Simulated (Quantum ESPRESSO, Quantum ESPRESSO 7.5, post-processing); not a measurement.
## Complex bands of NaCdCl3 (cubic perovskite type) under compression and tension

Aim: the equilibrium lattice constant of NaCdCl3 (cubic perovskite type), and how gap and tunnelling decay along [001] change around it.

Program: Quantum ESPRESSO 7.5. Level of theory: plane-wave DFT, PBE, GBRV ultrasoft pseudopotentials. Results are calculated unless marked as measured.

This is a report of a sequence of runs, with most program output left out.

The structure was built from a prototype and need not be the compound's stable phase.

**1. Set-up**

It takes space group Pm-3m (No. 221, cubic). The conventional cell has a = 4.930 Å, b = 4.930 Å, c = 4.930 Å, α = 90.00°, β = 90.00°, γ = 90.00°. Nearest to Na lie 12 Cl at 3.49 Å. Nearest to Cl lie 2 Cd at 2.46 Å and 4 Na at 3.49 Å. Cd has 6 Cl at 2.46 Å nearest. Farther neighbours and most contacts between anions are not listed.

**2. SCF with pw.x, a = 4.93 Å**

pwcond needs a cell whose third axis lies along the current and stands perpendicular to the other two.

a0.scf.in reads:

```
&control
  prefix = 'a0.scf'
  outdir = './out'
  pseudo_dir = './pseudo'
  calculation = 'scf'
  tprnfor = .true.
/
&system
  ibrav = 0
  nat = 5
  ntyp = 3
  ecutwfc = 40
  ecutrho = 200
  occupations = 'fixed'
  nbnd = 25
/
&electrons
  conv_thr = 1e-09
  mixing_beta = 0.6
  electron_maxstep = 120
/
ATOMIC_SPECIES
  Na  22.9898  na_pbe_v1.5.uspp.F.UPF
  Cl  35.4500  cl_pbe_v1.4.uspp.F.UPF
  Cd  112.4140  cd_pbe_v1.uspp.F.UPF
CELL_PARAMETERS angstrom
  4.93000000000000 0.00000000000000 0.00000000000000
  0.00000000000000 4.93000000000000 0.00000000000000
  0.00000000000000 0.00000000000000 4.93000000000000
ATOMIC_POSITIONS crystal
  Na  0.000000000000 0.000000000000 0.000000000000
  Cl  0.500000000000 0.500000000000 0.000000000000
  Cd  0.500000000000 0.500000000000 0.500000000000
  Cl  0.500000000000 0.000000000000 0.500000000000
  Cl  0.000000000000 0.500000000000 0.500000000000
K_POINTS automatic
  6 6 6 0 0 0
```

Started as:

```
OMP_NUM_THREADS=1 mpirun -n 4 pw.x -nk 4 -in a0.scf.in > a0.scf.out
```

Wall time 6.9 s (4 MPI ranks of Intel Xeon 6975P-C (Granite Rapids), shared host); peak memory 0.44 GiB.

Read from the output:

* free energy: -4222.6047 eV
* valence top, on the run's zero: 3.620 eV
* conduction bottom, on the run's zero: 5.642 eV
* gap by band count: 2.022 eV

**3. Complex bands with pwcond.x, a = 4.93 Å**

ikind = 0 solves one period of the crystal for all kz, real and complex, at each energy and k across. ewind and epsproj trim the two-dimensional plane-wave basis; nz1 sets the subslabs.

a0.cbs.in reads:

```
&inputcond
  outdir = './out'
  prefixl = 'a0.scf'
  band_file = 'a0.cbs'
  ikind = 0
  ewind = 4.0
  epsproj = 1e-05
  nz1 = 7
  energy0 = 7.02
  denergy = -0.27
/
3
  0.00000000 0.00000000 1.00000000
  0.50000000 0.00000000 1.00000000
  0.50000000 0.50000000 1.00000000
31
```

Started as:

```
OMP_NUM_THREADS=1 mpirun -n 4 pwcond.x -in a0.cbs.in > a0.cbs.out
```

The job ended after 4 min (4 MPI ranks; peak memory 0.55 GiB).

Numbers from this step:

```
peak of the smallest κ at (1/2, 0)   : 0.52 Å⁻¹
peak of the smallest κ at (1/2, 1/2) : 0.336 Å⁻¹
```

K across = (0, 0) in the cell's reciprocal vectors; values within 0.0025 1/Å of each other count once, columns are sorted by size at each energy, a dash where no further value was kept. Im kz of the slowest decaying states against energy, zero at the highest filled level of the SCF mesh:

```tsv
energy (eV)	decay 1 (Å⁻¹)	decay 2 (Å⁻¹)	decay 3 (Å⁻¹)
-1.08	0.2	0.466	0.477
-0.81	0.249	0.524	0.591
-0.54	0.276	0.562	0.619
-0.27	0.29	0.589	0.743
0.00	0.294	0.566	0.608
0.27	0.29	0.543	0.622
0.54	0.28	0.52	0.632
0.81	0.263	0.499	0.638
1.08	0.239	0.476	0.641
1.35	0.208	0.453	0.642
1.62	0.164	0.427	0.641
1.89	0.096	0.398	0.638
2.16	0.365	0.633	0.994
2.43	0.327	0.627	0.987
2.70	0.281	0.619	0.978
2.97	0.22	0.609	0.969
3.24	0.127	0.599	0.958
3.51	0.586	0.947	1.12
3.78	0.573	0.92	0.935
4.05	0.558	0.89	0.922
4.32	0.541	0.86	0.908
4.59	0.522	0.829	0.893
4.86	0.502	0.797	0.878
5.13	0.008	0.48	0.763
5.40	0.04	0.071	0.455
5.67	0.055	0.107	0.427
5.94	0.13	0.397	0.655
6.21	0.144	0.362	0.615
6.48	0.153	0.321	0.571
6.75	0.157	0.273	0.521
7.02	0.157	0.211	0.462
```

K across = (1/2, 0) in the cell's reciprocal vectors; values within 0.0025 1/Å of each other count once, columns are sorted by size at each energy, a dash where no further value was kept. Table of Im kz of the slowest decaying states by energy, zero at the highest filled level of the SCF mesh:

```tsv
energy (eV)	decay 1 (Å⁻¹)	decay 2 (Å⁻¹)	decay 3 (Å⁻¹)
-1.08	0.458	0.485	0.829
-0.81	0.036	0.501	0.6
-0.54	0.252	0.53	0.687
-0.27	0.339	0.551	0.762
0.00	0.038	0.397	0.564
0.27	0.166	0.44	0.574
0.54	0.229	0.472	0.579
0.81	0.275	0.498	0.581
1.08	0.314	0.518	0.581
1.35	0.348	0.533	0.578
1.62	0.379	0.545	0.574
1.89	0.409	0.554	0.567
2.16	0.438	0.558	0.731
2.43	0.469	0.547	0.563
2.70	0.502	0.535	0.564
2.97	0.52	0.539	0.563
3.24	0.504	0.56	0.582
3.51	0.485	0.555	0.623
3.78	0.464	0.548	0.593
4.05	0.439	0.538	0.558
4.32	0.411	0.484	0.516
4.59	0.363	0.392	0.464
4.86	0.251	0.348	0.394
5.13	0.281	0.303	0.479
5.40	0.247	0.457	0.578
5.67	0.168	0.431	0.538
5.94	0.338	0.404	0.479
6.21	0.36	0.448	0.488
6.48	0.313	0.433	0.463
6.75	0.249	0.366	0.469
7.02	0.145	0.279	0.382
```

K across = (1/2, 1/2) in the cell's reciprocal vectors; values within 0.0025 1/Å of each other count once, columns are sorted by size at each energy, a dash where no further value was kept. The Im kz of the slowest decaying states by energy, zero at the highest filled level of the SCF mesh:

```tsv
energy (eV)	decay 1 (Å⁻¹)	decay 2 (Å⁻¹)	decay 3 (Å⁻¹)
-1.08	0.702	0.869	0.927
-0.81	0.706	0.87	1.23
-0.54	0.232	0.706	0.869
-0.27	0.315	0.701	0.867
0.00	0.014	0.37	0.694
0.27	0.127	0.411	0.683
0.54	0.175	0.441	0.67
0.81	0.21	0.464	0.655
1.08	0.238	0.482	0.637
1.35	0.26	0.496	0.617
1.62	0.279	0.505	0.594
1.89	0.294	0.512	0.569
2.16	0.307	0.515	0.541
2.43	0.317	0.509	0.516
2.70	0.326	0.473	0.515
2.97	0.332	0.433	0.51
3.24	0.336	0.386	0.504
3.51	0.33	0.337	0.494
3.78	0.258	0.337	0.483
4.05	0.151	0.334	0.468
4.32	0.328	0.45	0.666
4.59	0.319	0.429	0.643
4.86	0.305	0.403	0.62
5.13	0.287	0.372	0.594
5.40	0.261	0.333	0.566
5.67	0.224	0.282	0.535
5.94	0.103	0.168	0.209
6.21	0.033	0.043	0.131
6.48	0.14	0.42	0.682
6.75	0.134	0.369	0.592
7.02	0.112	0.303	0.492
```

**4. SCF with pw.x, a = 5.088 Å**

a1.scf.in is the input of step 2 with these lines changed:

```diff
@@ -1,3 +1,3 @@
 &control
-  prefix = 'a0.scf'
+  prefix = 'a1.scf'
   outdir = './out'
@@ -26,5 +26,5 @@
 CELL_PARAMETERS angstrom
-  4.93000000000000 0.00000000000000 0.00000000000000
-  0.00000000000000 4.93000000000000 0.00000000000000
-  0.00000000000000 0.00000000000000 4.93000000000000
+  5.08800000000000 0.00000000000000 0.00000000000000
+  0.00000000000000 5.08800000000000 0.00000000000000
+  0.00000000000000 0.00000000000000 5.08800000000000
 ATOMIC_POSITIONS crystal
```

Started as:

```
OMP_NUM_THREADS=1 mpirun -n 4 pw.x -nk 4 -in a1.scf.in > a1.scf.out
```

Elapsed: 6.5 s, on 4 MPI ranks; peak memory 0.46 GiB; 25 s of CPU time.

This step gave:

* free energy: -4223.0065 eV
* valence top, on the run's zero: 2.419 eV
* conduction bottom, on the run's zero: 4.333 eV
* gap by band count: 1.913 eV

**5. Complex band structure, a = 5.088 Å**

a1.cbs.in is the input of step 3 with these lines changed:

```diff
@@ -2,4 +2,4 @@
   outdir = './out'
-  prefixl = 'a0.scf'
-  band_file = 'a0.cbs'
+  prefixl = 'a1.scf'
+  band_file = 'a1.cbs'
   ikind = 0
```

Started as:

```
OMP_NUM_THREADS=1 mpirun -n 4 pwcond.x -in a1.cbs.in > a1.cbs.out
```

Run time: 3.3 min. Hardware: 4 MPI ranks; peak memory 0.45 GiB; 13 min of CPU time.

Numbers from this step:

| Quantity | Value |
| --- | --- |
| peak of the smallest κ at the zone centre | 0.262 Å⁻¹ |
| energy of the peak at the zone centre | 0.27 eV |
| peak of the smallest κ at (1/2, 0) | 0.555 Å⁻¹ |
| peak of the smallest κ at (1/2, 1/2) | 0.367 Å⁻¹ |

K across = (0, 0) in the cell's reciprocal vectors; values within 0.0025 1/Å of each other count once, columns are sorted by size at each energy, a dash where no further value was kept. Table of Im kz of the slowest decaying states by energy, zero at the highest filled level of the SCF mesh:

```tsv
energy (eV)	decay 1 (Å⁻¹)	decay 2 (Å⁻¹)	decay 3 (Å⁻¹)
-1.08	0.245	0.304	0.695
-0.81	0.156	0.392	0.431
-0.54	0.217	0.512	0.533
-0.27	0.247	0.562	0.605
0.00	0.26	0.584	0.594
0.27	0.262	0.565	0.617
0.54	0.255	0.547	0.633
0.81	0.24	0.529	0.645
1.08	0.217	0.511	0.652
1.35	0.184	0.491	0.656
1.62	0.137	0.469	0.658
1.89	0.039	0.444	0.657
2.16	0.416	0.654	1.01
2.43	0.383	0.65	0.999
2.70	0.345	0.644	0.991
3.24	0.236	0.627	0.973
3.51	0.144	0.616	0.962
3.78	0.604	0.949	1.10
4.05	0.591	0.921	0.938
4.32	0.575	0.892	0.924
4.59	0.559	0.863	0.91
4.86	0.061	0.54	0.833
5.13	0.105	0.52	0.803
5.40	0.013	0.131	0.498
5.67	0.07	0.148	0.474
5.94	0.066	0.159	0.447
6.21	0.165	0.417	0.671
6.48	0.168	0.383	0.634
6.75	0.168	0.344	0.594
7.02	0.165	0.298	0.551
```

**6. SCF with pw.x, a = 5.245 Å**

a2.scf.in is the input of step 4 with these lines changed:

```diff
@@ -1,3 +1,3 @@
 &control
-  prefix = 'a1.scf'
+  prefix = 'a2.scf'
   outdir = './out'
@@ -26,5 +26,5 @@
 CELL_PARAMETERS angstrom
-  5.08800000000000 0.00000000000000 0.00000000000000
-  0.00000000000000 5.08800000000000 0.00000000000000
-  0.00000000000000 0.00000000000000 5.08800000000000
+  5.24500000000000 0.00000000000000 0.00000000000000
+  0.00000000000000 5.24500000000000 0.00000000000000
+  0.00000000000000 0.00000000000000 5.24500000000000
 ATOMIC_POSITIONS crystal
```

Started as:

```
OMP_NUM_THREADS=1 mpirun -n 4 pw.x -nk 4 -in a2.scf.in > a2.scf.out
```

Run time: 6.7 s. Hardware: 4 MPI ranks; peak memory 0.48 GiB; 26 s of CPU time.

Read from the output:

```
free energy                          : -4223.1008 eV
valence top, on the run's zero       : 1.409 eV
conduction bottom, on the run's zero : 3.180 eV
gap by band count                    : 1.770 eV
```

The run needed 8 iterations to bring the estimated error under 1e-09 Ry.

**7. Complex bands with pwcond.x, a = 5.245 Å**

a2.cbs.in is the input of step 5 with these lines changed:

```diff
@@ -2,4 +2,4 @@
   outdir = './out'
-  prefixl = 'a1.scf'
-  band_file = 'a1.cbs'
+  prefixl = 'a2.scf'
+  band_file = 'a2.cbs'
   ikind = 0
```

Started as:

```
OMP_NUM_THREADS=1 mpirun -n 4 pwcond.x -in a2.cbs.in > a2.cbs.out
```

Wall time 3.6 min (4 MPI ranks); peak memory 0.46 GiB; 14 min of CPU time.

This step gave:

- peak of the smallest κ at the zone centre: 0.235 Å⁻¹
- peak of the smallest κ at (1/2, 0): 0.576 Å⁻¹
- peak of the smallest κ at (1/2, 1/2): 0.408 Å⁻¹

K across = (0, 0) in the cell's reciprocal vectors; values within 0.0025 1/Å of each other count once, columns are sorted by size at each energy, a dash where no further value was kept. Table of Im kz of the slowest decaying states by energy, zero at the highest filled level of the SCF mesh:

```tsv
energy (eV)	decay 1 (Å⁻¹)	decay 2 (Å⁻¹)	decay 3 (Å⁻¹)
-1.08	0.261	0.347	0.673
-0.81	0.54	0.643	1.37
-0.54	0.135	0.353	0.414
-0.27	0.199	0.51	0.514
0.00	0.226	0.569	0.588
0.27	0.235	0.575	0.605
0.54	0.231	0.561	0.63
0.81	0.217	0.548	0.647
1.08	0.193	0.533	0.659
1.35	0.157	0.516	0.666
1.62	0.097	0.498	0.67
1.89	0.476	0.672	1.02
2.16	0.452	0.671	1.01
2.43	0.423	0.668	1.01
2.70	0.389	0.664	1
2.97	0.349	0.657	0.992
3.24	0.299	0.649	0.983
3.51	0.233	0.64	0.972
3.78	0.128	0.629	0.961
4.05	0.616	0.94	0.949
4.32	0.602	0.912	0.935
4.59	0.09	0.587	0.885
4.86	0.125	0.569	0.856
5.13	0.147	0.551	0.827
5.40	0.019	0.162	0.53
5.67	0.086	0.171	0.507
5.94	0.093	0.176	0.483
6.21	0.067	0.178	0.455
6.48	0.178	0.424	0.671
6.75	0.174	0.39	0.636
7.02	0.167	0.35	0.599
```

K across = (1/2, 0) in the cell's reciprocal vectors; values within 0.0025 1/Å of each other count once, columns are sorted by size at each energy, a dash where no further value was kept. The Im kz of the slowest decaying states by energy, zero at the highest filled level of the SCF mesh:

```tsv
energy (eV)	decay 1 (Å⁻¹)	decay 2 (Å⁻¹)	decay 3 (Å⁻¹)
-1.08	0.219	0.263	0.583
-0.81	0.206	0.611	0.719
-0.27	0.481	0.514	0.826
0.00	0.037	0.263	0.527
0.54	0.263	0.431	0.575
0.81	0.317	0.477	0.587
1.35	0.407	0.537	0.597
1.62	0.45	0.557	0.597
1.89	0.496	0.571	0.593
2.43	0.576	0.588	0.613
2.70	0.561	0.592	0.694
3.24	0.496	0.591	0.636
3.51	0.428	0.58	0.587
4.05	0.243	0.52	0.571
4.32	0.079	0.494	0.551
4.59	0.466	0.499	0.546
5.13	0.322	0.399	0.514
5.40	0.358	0.496	0.703
5.94	0.216	0.245	0.468
6.21	0.049	0.147	0.26
6.75	0.068	0.177	0.438
7.02	0.407	0.449	0.741
```

K across = (1/2, 1/2) in the cell's reciprocal vectors; values within 0.0025 1/Å of each other count once, columns are sorted by size at each energy, a dash where no further value was kept. Im kz of the slowest decaying states against energy, zero at the highest filled level of the SCF mesh:

```tsv
energy (eV)	decay 1 (Å⁻¹)	decay 2 (Å⁻¹)	decay 3 (Å⁻¹)
-1.08	0.08	0.633	0.894
-0.81	0.672	0.893	1.12
-0.54	0.695	0.891	0.987
-0.27	0.582	0.708	0.888
0.00	0.016	0.243	0.713
0.27	0.143	0.341	0.713
0.54	0.198	0.403	0.709
0.81	0.237	0.447	0.702
1.08	0.269	0.48	0.691
1.35	0.294	0.504	0.678
1.62	0.316	0.522	0.662
1.89	0.334	0.535	0.643
2.16	0.35	0.544	0.622
2.43	0.364	0.549	0.597
2.70	0.376	0.551	0.57
3.24	0.395	0.504	0.545
3.51	0.402	0.465	0.538
3.78	0.408	0.418	0.529
4.05	0.362	0.413	0.516
4.32	0.292	0.417	0.5
4.59	0.188	0.419	0.48
4.86	0.419	0.457	0.649
5.13	0.418	0.428	0.624
5.40	0.393	0.415	0.596
5.67	0.348	0.408	0.472
5.94	0.127	0.287	0.397
6.21	0.178	0.193	0.379
6.48	0.17	0.201	0.35
6.75	0.21	0.304	0.396
7.02	0.093	0.205	0.307
```

**8. SCF with pw.x, a = 5.402 Å**

a3.scf.in is the input of step 6 with these lines changed:

```diff
@@ -1,3 +1,3 @@
 &control
-  prefix = 'a2.scf'
+  prefix = 'a3.scf'
   outdir = './out'
@@ -26,5 +26,5 @@
 CELL_PARAMETERS angstrom
-  5.24500000000000 0.00000000000000 0.00000000000000
-  0.00000000000000 5.24500000000000 0.00000000000000
-  0.00000000000000 0.00000000000000 5.24500000000000
+  5.40200000000000 0.00000000000000 0.00000000000000
+  0.00000000000000 5.40200000000000 0.00000000000000
+  0.00000000000000 0.00000000000000 5.40200000000000
 ATOMIC_POSITIONS crystal
```

Started as:

```
OMP_NUM_THREADS=1 mpirun -n 4 pw.x -nk 4 -in a3.scf.in > a3.scf.out
```

It took 9.4 s on 4 MPI ranks; peak memory 0.48 GiB; 37 s of CPU time.

Read from the output:

| Item | Value |
| --- | --- |
| free energy | -4222.9785 eV |
| valence top, on the run's zero | 0.5563 eV |
| conduction bottom, on the run's zero | 2.166 eV |
| gap by band count | 1.609 eV |

**9. Complex band structure, a = 5.402 Å**

a3.cbs.in is the input of step 7 with these lines changed:

```diff
@@ -2,4 +2,4 @@
   outdir = './out'
-  prefixl = 'a2.scf'
-  band_file = 'a2.cbs'
+  prefixl = 'a3.scf'
+  band_file = 'a3.cbs'
   ikind = 0
```

Started as:

```
OMP_NUM_THREADS=1 mpirun -n 4 pwcond.x -in a3.cbs.in > a3.cbs.out
```

Wall time 7.2 min (4 MPI ranks); peak memory 0.65 GiB.

The run finished, but its numbers are not taken as the system's. The fault: open channels inside the gap, a failure of the reduced basis.

**10. Self-consistent run, a = 5.56 Å**

a4.scf.in is the input of step 8 with these lines changed:

```diff
@@ -1,3 +1,3 @@
 &control
-  prefix = 'a3.scf'
+  prefix = 'a4.scf'
   outdir = './out'
@@ -26,5 +26,5 @@
 CELL_PARAMETERS angstrom
-  5.40200000000000 0.00000000000000 0.00000000000000
-  0.00000000000000 5.40200000000000 0.00000000000000
-  0.00000000000000 0.00000000000000 5.40200000000000
+  5.56000000000000 0.00000000000000 0.00000000000000
+  0.00000000000000 5.56000000000000 0.00000000000000
+  0.00000000000000 0.00000000000000 5.56000000000000
 ATOMIC_POSITIONS crystal
```

Started as:

```
OMP_NUM_THREADS=1 mpirun -n 4 pw.x -nk 4 -in a4.scf.in > a4.scf.out
```

It took 10 s on 4 MPI ranks; peak memory 0.6 GiB; 40 s of CPU time.

This step gave:

- free energy: -4222.7023 eV
- valence top, on the run's zero: -0.04667 eV
- conduction bottom, on the run's zero: 1.269 eV
- gap by band count: 1.316 eV

**11. Complex band structure, a = 5.56 Å**

a4.cbs.in is the input of step 9 with these lines changed:

```diff
@@ -2,4 +2,4 @@
   outdir = './out'
-  prefixl = 'a3.scf'
-  band_file = 'a3.cbs'
+  prefixl = 'a4.scf'
+  band_file = 'a4.cbs'
   ikind = 0
```

Started as:

```
OMP_NUM_THREADS=1 mpirun -n 4 pwcond.x -in a4.cbs.in > a4.cbs.out
```

It took 7.2 min on 4 MPI ranks; peak memory 0.7 GiB.

Numbers from this step:

* peak of the smallest κ at the zone centre: 0.186 Å⁻¹
* peak of the smallest κ at (1/2, 0): 0.58 Å⁻¹
* peak of the smallest κ at (1/2, 1/2): 0.512 Å⁻¹

K across = (0, 0) in the cell's reciprocal vectors; values within 0.0025 1/Å of each other count once, columns are sorted by size at each energy, a dash where no further value was kept. The Im kz of the slowest decaying states by energy, zero at the highest filled level of the SCF mesh:

```tsv
energy (eV)	decay 1 (Å⁻¹)	decay 2 (Å⁻¹)	decay 3 (Å⁻¹)
-1.08	0.147	0.405	0.555
-0.81	0.344	0.512	0.557
-0.54	0.207	0.561	0.759
-0.27	0.104	0.299	0.378
0.00	0.169	0.491	0.521
0.27	0.186	0.566	0.588
0.54	0.18	0.564	0.629
0.81	0.157	0.558	0.655
1.08	0.114	0.55	0.673
1.35	0.539	0.685	0.847
1.62	0.525	0.692	0.907
1.89	0.507	0.696	1.02
2.16	0.485	0.696	1.02
2.43	0.459	0.695	1.01
2.70	0.428	0.691	1.01
3.24	0.345	0.678	0.989
3.51	0.039	0.286	0.669
3.78	0.111	0.204	0.658
4.05	0.145	0.646	0.941
4.32	0.166	0.633	0.915
4.59	0.18	0.618	0.888
4.86	0.189	0.601	0.862
5.13	0.002	0.192	0.582
5.40	0.117	0.19	0.562
5.67	0.143	0.184	0.54
5.94	0.139	0.18	0.516
6.21	0.104	0.178	0.489
6.48	0.172	0.46	0.689
6.75	0.162	0.427	0.657
7.02	0.146	0.389	0.624
```

**12. The series side by side**

Energy, gap and decay by lattice constant:

```tsv
a (Å)	energy over the lowest (eV a cell)	gap on the mesh (eV)	slowest κ at mid-gap (1/Å)	at k across	peak of κ at the zone centre (1/Å)
4.930	0.496	2.02	0.231	(1/2, 1/2)	-
5.088	0.094	1.91	0.228	the zone centre	0.262
5.245	0.000	1.77	0.210	the zone centre	0.235
5.402	0.122	1.61	-	-	-
5.560	0.398	1.32	0.170	the zone centre	0.186
```

**13. The arithmetic**

Through 10 Å of barrier T ∝ exp(−2κd) is exp(−20 × 0.231) = 0.0099 at a = 4.930 Å and exp(−20 × 0.170) = 0.033 at 5.560 Å, interfaces aside.

**14. Outcome**

| Quantity | Value |
| --- | --- |
| lattice constant of least energy | 5.226 Å |
| at a = 4.930 Å: gap, slowest decay at mid-gap | 2.02 eV, 0.231 1/Å |
| at a = 5.088 Å: gap, slowest decay at mid-gap | 1.91 eV, 0.228 1/Å |
| at a = 5.245 Å: gap, slowest decay at mid-gap | 1.77 eV, 0.210 1/Å |
| at a = 5.560 Å: gap, slowest decay at mid-gap | 1.32 eV, 0.170 1/Å |

In words: At a = 5.245 Å, the point nearest the energy minimum, the gap is 1.77 eV and the slowest state decays with κ = 0.210 1/Å at mid-gap (PBE, GBRV ultrasoft). A third-order Birch-Murnaghan fit puts the least energy at a = 5.226 Å. As the lattice grows from 4.93 to 5.56 Å the gap falls (2.02 to 1.32 eV) and the slowest decay at mid-gap falls (0.231 to 0.170 1/Å). The slowest decay moves between points: (1/2, 1/2) at 4.93 Å, the zone centre at 5.09 Å, the zone centre at 5.25 Å and the zone centre at 5.56 Å. In a two-band model κ at mid-gap is 0.5123 √(m* E_g/4) with m* in electron masses; the values here ask for m* of 0.33 to 0.41, while κ/E_g runs from 0.114 to 0.129 1/(Å eV). κ at mid-gap is interpolated between grid points. Where the gap is indirect this mass is a fitting number, not a band mass. 1 of the lattice constants gave no usable decay constant. The cubic structure is imposed; its stability was not tested, and many such compounds tilt or take other structures. Only three points across the current were solved, and the gap is that of the SCF mesh. A semilocal gap is too small, and so are decay constants deep inside it. Spin-orbit coupling is left out; depending on the atoms that carry the levels of interest, it can split and shift them by tens to hundreds of meV.

[Logs are printed without paths, hosts, clocks, repeated set-up lines and the standing remarks that a program may print on its own settings, such as how far it seeks lower states.]

[Hosts, paths, dates, database ids (printed as entryN), source tags and the programs' standing remarks are cut or masked in the printed files.]

[Maps of the electrostatic potential energy from the unnamed code leave out the sawtooth potential of an applied field or a dipole correction, so their vacuum need not be flat; planar profiles and work functions include it.]
